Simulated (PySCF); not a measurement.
Gas-phase reaction: 2 CH3 + C → C3H6 (propylene)

Computed with PySCF and rigid-rotor harmonic-oscillator thermochemistry at 1 bar. 'Table' is the NASA 1993 thermochemical table (part measured, part estimated). † marks an energy on the PBE0/def2-TZVP geometry and frequencies; other levels use their own. MP2 and CCSD(T) freeze the core. 6-31G* has spherical d functions here. Open shells (unrestricted): CH3 (multiplicity 2), C (multiplicity 3, electronic degeneracy 9); the rest are closed-shell singlets. Spin-orbit splitting is ignored; it lowers the true energy and changes the entropy of C. B3LYP is the form with VWN-RPA correlation. MP2 isn't extrapolated to the basis-set limit; its ΔH°(298 K) is -992.1 kJ in def2-SVP and -1002.0 kJ in def2-TZVPP. CCSD(T) isn't extrapolated to the basis-set limit; its ΔH°(298 K) is -957.7 kJ in def2-SVP and -958.2 kJ in def2-TZVPP. The harmonic model lacks anharmonicity and excited electronic states, which grow with temperature; levels with a mode under 35 cm⁻¹ are left out. Internal rotation in C3H6 (propylene) is treated as a harmonic vibration of one conformer, which makes the entropy rough.

```
level                ΔH°(298 K), kJ  minus table  ΔG°(2500 K), kJ
-------------------  --------------  -----------  ---------------
table                        -990.8            -           -267.5
B3LYP/6-31G*                 -972.8         18.0           -235.4
B3LYP/def2-TZVP†             -960.7         30.1           -229.5
CCSD(T)/def2-TZVPP†          -958.2         32.6           -227.0
M06-2X/def2-TZVP†            -993.9         -3.1           -262.7
MP2/def2-TZVPP†             -1002.0        -11.2           -270.9
PBE/def2-SVP                -1051.8        -61.0           -321.1
PBE/def2-TZVP†              -1023.1        -32.3           -291.9
PBE0/def2-QZVP†              -992.6         -1.8           -261.4
PBE0/def2-SVP†              -1016.8        -26.0           -285.6
```
